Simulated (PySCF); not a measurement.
Gas-phase reaction: 3 H2 + O2 + 3 SiHF = 2 H3SiOH + SiHF3

Computed with PySCF (xtb for GFN2) and rigid-rotor harmonic-oscillator thermochemistry at 1 bar. † marks an energy on the PBE0/def2-TZVP geometry and frequencies; other levels use their own. 6-31G* has spherical d functions here. Open shells (unrestricted): O2 (multiplicity 3); the rest are closed-shell singlets. GFN2 has no spin-polarisation term. B3LYP is the form with VWN-RPA correlation. SiHF, H3SiOH: computed as isolated molecules; such fragments, hydroxides, amides, oligomers or adducts are transient or little studied in the gas.

HF/def2-TZVP† gives ΔH°(298 K) = -1261 kJ.

**Question.** What do HF/6-31G*, B3LYP/6-31G*, GFN2-xTB give?

**Answer.** HF/6-31G*: -1199 kJ; B3LYP/6-31G*: -1156 kJ; GFN2-xTB: -1583 kJ. For scale, ΔH°(298 K) is -1261 kJ at this level, -1259 kJ at ωB97M-V/def2-TZVP†, and runs from -1583 to -1131 kJ over the 20 levels computed.
